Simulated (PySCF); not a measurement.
Gas-phase reaction: GaH3.NH3 + 3 C3H4 (allene) = Ga(CH3)3.NH3 + 3 C2H2 (acetylene)

Energies from PySCF, thermal terms from the rigid-rotor harmonic-oscillator model, ideal gas at 1 bar. † marks an energy on the PBE0/def2-TZVP geometry and frequencies; other levels use their own. MP2 freezes the core. 6-31G* has spherical d functions here. All species are closed-shell singlets. Ga: all electrons, no relativistic terms. Adducts (GaH3.NH3, Ga(CH3)3.NH3) have no counterpoise correction, and HF, PBE, BLYP, B3LYP and PBE0 lack dispersion. GaH3.NH3: computed as isolated molecules; such fragments, hydroxides, amides, oligomers or adducts are transient or little studied in the gas. MP2 isn't extrapolated to the basis-set limit.

ωB97M-V/def2-TZVP† gives ΔH°(298 K) = 16 kJ.

Task: What do ωB97X-V/def2-TZVP†, HF/6-31G*, MP2/def2-TZVPP† give?

Result: ωB97X-V/def2-TZVP†: 22 kJ; HF/6-31G*: 40 kJ; MP2/def2-TZVPP†: -69 kJ. For scale, ΔH°(298 K) is 16 kJ at this level, 22 kJ at ωB97X-V/def2-TZVP†, and runs from -69 to 144 kJ over the 18 levels computed.
